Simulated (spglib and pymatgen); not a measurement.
# LaMn7O12: a form to analyse

```
CELL_PARAMETERS angstrom
      5.35438    -3.78489     0.00000
      5.35438     3.78489     0.00000
     -5.35396     0.00000     5.40860
ATOMIC_POSITIONS crystal
  La 0.00000 0.00000 0.00000
  Mn 0.50000 0.50000 0.00000
  Mn 0.50000 0.50000 0.50000
  Mn 0.00000 0.00000 0.50000
  Mn 0.00000 0.50000 0.00000
  Mn 0.50000 0.00000 0.00000
  Mn 0.00000 0.50000 0.50000
  Mn 0.50000 0.00000 0.50000
  O  0.82850 0.82850 0.13420
  O  0.17150 0.17150 0.86580
  O  0.82130 0.82130 0.51040
  O  0.17870 0.17870 0.48960
  O  0.30020 0.68260 0.16680
  O  0.69980 0.31740 0.83320
  O  0.31740 0.69980 0.83320
  O  0.68260 0.30020 0.16680
  O  0.86610 0.51510 0.68550
  O  0.13390 0.48490 0.31450
  O  0.48490 0.13390 0.31450
  O  0.51510 0.86610 0.68550
```

Q: Give it as an XYZ file.

A: 
```xyz
20
Lattice="5.3544 -3.7849 0.0000 5.3544 3.7849 0.0000 -5.3540 0.0000 5.4086" Properties=species:S:1:pos:R:3 pbc="T T T"
La     0.0000     0.0000     0.0000
Mn     5.3544     0.0000     0.0000
Mn     2.6774     0.0000     2.7043
Mn    -2.6770     0.0000     2.7043
Mn     2.6772     1.8924     0.0000
Mn     2.6772    -1.8924     0.0000
Mn     0.0002     1.8924     2.7043
Mn     0.0002    -1.8924     2.7043
O      8.1537     0.0000     0.7258
O     -2.7989     0.0000     4.6828
O      6.0624     0.0000     2.7606
O     -0.7076     0.0000     2.6481
O      4.3692     1.4473     0.9022
O      0.9856    -1.4473     4.5064
O      0.9856     1.4473     4.5064
O      4.3692    -1.4473     0.9022
O      3.7253    -1.3285     3.7076
O      1.6295     1.3285     1.7010
O      1.6295    -1.3285     1.7010
O      3.7253     1.3285     3.7076
```

The structure is the DFT-relaxed one (GGA, GGA+U or r2SCAN) of Materials Project entry mp-1189182. By spglib and pymatgen, symprec 0.01 Å.
